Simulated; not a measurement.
Converging the k-point mesh: K2PdF4 (Cm, 7 atoms in the cell)

```yaml
crystal:
  lattice:
    - [4.69973, -2.94865, 0.00000]
    - [4.69973, 2.94865, 0.00000]
    - [-0.08070, 0.00000, 4.24081]
  atoms:
    - { symbol: K, position: [0.34902, 0.34902, 0.29189] }
    - { symbol: K, position: [0.65108, 0.65108, 0.71990] }
    - { symbol: Pd, position: [0.00000, 0.00000, 0.00000] }
    - { symbol: F, position: [0.13046, 0.65306, 0.77830] }
    - { symbol: F, position: [0.86954, 0.34694, 0.22170] }
    - { symbol: F, position: [0.34694, 0.86954, 0.22170] }
    - { symbol: F, position: [0.65306, 0.13046, 0.77830] }
```

Method of the run: PBEsol, default PAW files made with PBE (plane waves).

Base settings: basis.ecutwfc = 30.9 Ry; kpoints.mp_grid.grid = 5 5 6; hamiltonian.xc = pbesol; hamiltonian.pseudopotentials = {kind: paw} (the program's default PAW files); scf.occupations.method = fermi_dirac; scf.occupations.width = 0.0015 Ry.

The second cell is the first with its lattice scaled by 0.98.

Only quantities that move along the ladder and can be compared are tabulated.

The count of work is k-points × plane waves × bands × iterations; it is no time. Core times come from one kind of shared machine, to one figure; runs under 30 s give none.

The starting cell comes from a database of computed structures (which also holds hypothetical and non-ambient phases and stackings), without a prior relaxation at this level. Its lattice was rescaled by up to half a per cent. One atom was moved a little off its site on purpose. The program's pressure includes its estimate of the finite-basis (Pulay) stress.

```csv
kpoints.mp_grid.grid,free energy less the last step's (meV/atom),energy of the compressed cell less the first (meV/atom),pressure (GPa),largest difference of a force vector from the last step's (eV/Å),gap on the mesh (eV),count of work / last,core time / last (rough)
1 1 2,113.05,31.84,2.94,0.264,2.339,0.0029,–
2 2 2,0.84,15.95,0.54,0.006,2.066,0.0067,–
2 2 3,0.45,15.75,0.52,0.004,2.091,0.0067,–
3 3 3,-0.02,15.61,0.50,0.000,2.152,0.011,–
3 3 4,0.03,15.55,0.50,0.000,2.134,0.016,–
4 4 4,0.01,15.56,0.50,0.000,2.058,0.027,–
4 4 5,0.02,15.58,0.50,0.000,2.071,0.030,–
5 5 6,-0.01,15.59,0.50,0.000,2.077,0.054,–
6 6 7,-0.01,15.59,0.50,0.000,2.067,0.085,–
6 6 8,0.00,15.58,0.50,0.000,2.060,0.099,0.09
7 7 8,0.01,15.58,0.50,0.000,2.069,0.13,0.1
8 8 9,0.00,15.58,0.50,0.000,2.062,0.18,0.2
9 9 10,0.00,15.59,0.50,0.000,2.062,0.26,0.2
10 10 11,0.00,15.59,0.50,0.000,2.061,0.34,0.3
11 11 12,0.00,15.59,0.50,0.000,2.061,0.45,0.4
12 12 14,0.00,15.59,0.50,0.000,2.058,0.62,0.5
13 13 15,0.00,15.59,0.50,0.000,2.061,0.76,0.7
14 14 17,0.00,15.59,0.50,0.000,2.059,1.0,1
```

Coarsest kpoints.mp_grid.grid that holds the energy of the compressed cell less the first within 0.5 meV/atom of the last step, with all finer ones: 2 2 2, at 0.0067 of the last step's count of work; the step before is off by 16 meV/atom.

Coarsest kpoints.mp_grid.grid that holds the free energy within 2 meV/atom of the last step, with all finer ones: 2 2 2, at 0.0067 of the last step's count of work; the step before is off by 110 meV/atom.

Coarsest kpoints.mp_grid.grid that holds the forces within 0.02 eV/Å of the last step, with all finer ones: 2 2 2, at 0.0067 of the last step's count of work; the step before is off by 0.26 eV/Å.

The gap on the mesh jumps up and down from mesh to mesh; it is no smooth measure of convergence.

Keys are those of the program.
